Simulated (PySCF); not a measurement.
Computed shifts of a molecule C₃H₄O₂Si, PBE/pcSseg-1 (PySCF), GIAO, gas phase, atoms alike by connectivity averaged where their shifts nearly agree, in ppm (number of nuclei): ¹³C: 177.8 (1), 105.1 (1), 81.7 (1). ²⁹Si: -93.0 (1). ¹H: 6.57 (1), 4.81 (2), 2.67 (1). References: ¹³C against TMS (σ = 182.0 ppm); ²⁹Si against TMS (σ = 335.4 ppm); ¹⁷O against H2O (σ = 334.3 ppm); ¹H against TMS (σ = 31.49 ppm), references at their B3LYP-D3(BJ)/def2-TZVP geometries, non-relativistic. Geometry optimised at PBE0-D3(BJ)/def2-SVP. The values are those of a single conformer.

### Question
Identify the compound among the candidates.
(A) C=C1O[SiH2]C1=O
(B) C#C[SiH2]C(=O)O
(C) O=C1CC(=O)[SiH2]1
(D) C=C=C1O[SiH2]O1

### Answer
B, C#C[SiH2]C(=O)O
